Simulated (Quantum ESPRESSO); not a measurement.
Worked example: self-consistent single point of InSb (R3m, 2 atoms in the cell) in Quantum ESPRESSO.

Method of the run: LDA (PZ), GBRV 1.5 ultrasoft (LDA) pseudopotentials (plane waves; Quantum ESPRESSO 7.5).

```xyz
2
Lattice="0.0000 3.2303 3.2303 3.2303 0.0000 3.2303 3.2303 3.2303 0.0000" Properties=species:S:1:pos:R:3 pbc="T T T"
In     0.0289     0.0289     0.0289
Sb     1.6151     1.6151     1.6151
```

Reference input (self-consistent single point, DFT, LDA (PZ), plane waves, GBRV 1.5 ultrasoft (LDA) pseudopotentials): ecutwfc = 40 Ry; ecutrho = 200 Ry; occupations = smearing; smearing = fermi-dirac; degauss = 0.000734986 Ry; potentials = {In: in_lda_v1.4.uspp.F.UPF, Sb: sb_lda_v1.4.uspp.F.UPF}; K_POINTS = automatic 5 5 5 0 0 0; conv_thr = 1e-11 Ry. This run's input differs from it in these lines:

```diff
@@ -16,3 +16,3 @@
     smearing = 'fermi-dirac',
-    degauss = 0.000734986,
+    degauss = 0.02205,
 /
```

Output, abridged:

```
     Self-consistent Calculation

     iteration #  1     ecut=    40.00 Ry     beta= 0.70

     total energy              =    -315.72835023 Ry
     estimated scf accuracy    <       4.55275707 Ry

     iteration #  2     ecut=    40.00 Ry     beta= 0.70

     total energy              =    -317.47486600 Ry
     estimated scf accuracy    <       1.19741033 Ry

     iteration #  3     ecut=    40.00 Ry     beta= 0.70

     total energy              =    -317.68690895 Ry
     estimated scf accuracy    <       0.01671991 Ry

   [... 6 blocks of this kind left out ...]

     iteration # 10     ecut=    40.00 Ry     beta= 0.70

     total energy              =    -317.69112083 Ry
     estimated scf accuracy    <          1.9E-11 Ry

     iteration # 11     ecut=    40.00 Ry     beta= 0.70
     End of self-consistent calculation

     the Fermi energy is     7.4019 ev

!    total energy              =    -317.69112083 Ry
     estimated scf accuracy    <          2.8E-13 Ry
     smearing contrib. (-TS)   =      -0.00925143 Ry
     internal energy E=F+TS    =    -317.68186940 Ry

     convergence has been achieved in  11 iterations

     Forces acting on atoms (cartesian axes, Ry/au):

     atom    1 type  1   force =    -0.00777988   -0.00777988   -0.00777988
     atom    2 type  2   force =     0.00777988    0.00777988    0.00777988

     Total force =     0.019057     Total SCF correction =     0.000001

          total   stress  (Ry/bohr**3)                   (kbar)     P=       -1.54
  -0.00001044   0.00004010   0.00004010           -1.54        5.90        5.90
   0.00004010  -0.00001044   0.00004010            5.90       -1.54        5.90
   0.00004010   0.00004010  -0.00001044            5.90        5.90       -1.54

   JOB DONE.
```

The run converged in 11 iterations. Against the reference run the free energy falls by 22.5 meV/atom, the pressure goes from -0.47 to -0.15 GPa and the largest force hardly changes (0.355 to 0.346 eV/Å).

The starting cell has typed, rounded lattice constants, without a prior relaxation at this level. Its lattice was rescaled by up to half a per cent. One atom was moved a little off its site on purpose. The run gives no clean gap (levels at the Fermi energy touch, overlap or are partly filled at this smearing), which alone does not show that the compound is a metal.
